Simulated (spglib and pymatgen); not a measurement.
Space group P2₁3 (No. 198); a = b = c = 4.579 Å, α = β = γ = 90.00°

```tsv
atom	site	symmetry	x	y	z
Co	4a	.3.	0.1368	0.1368	0.1368
Ge	4a	.3.	0.8398	0.8398	0.8398
```

Question: Generate every atomic position in the conventional cell.

Answer: 8 atoms, in fractional coordinates:

| atom | x | y | z |
|---|---|---|---|
| Co | 0.1368 | 0.1368 | 0.1368 |
| Co | 0.3632 | 0.8632 | 0.6368 |
| Co | 0.6368 | 0.3632 | 0.8632 |
| Co | 0.8632 | 0.6368 | 0.3632 |
| Ge | 0.1602 | 0.3398 | 0.6602 |
| Ge | 0.3398 | 0.6602 | 0.1602 |
| Ge | 0.6602 | 0.1602 | 0.3398 |
| Ge | 0.8398 | 0.8398 | 0.8398 |

Coordinates from mp-10692 of the Materials Project (computed, not measured). Analysis: spglib and pymatgen, 0.01 Å.
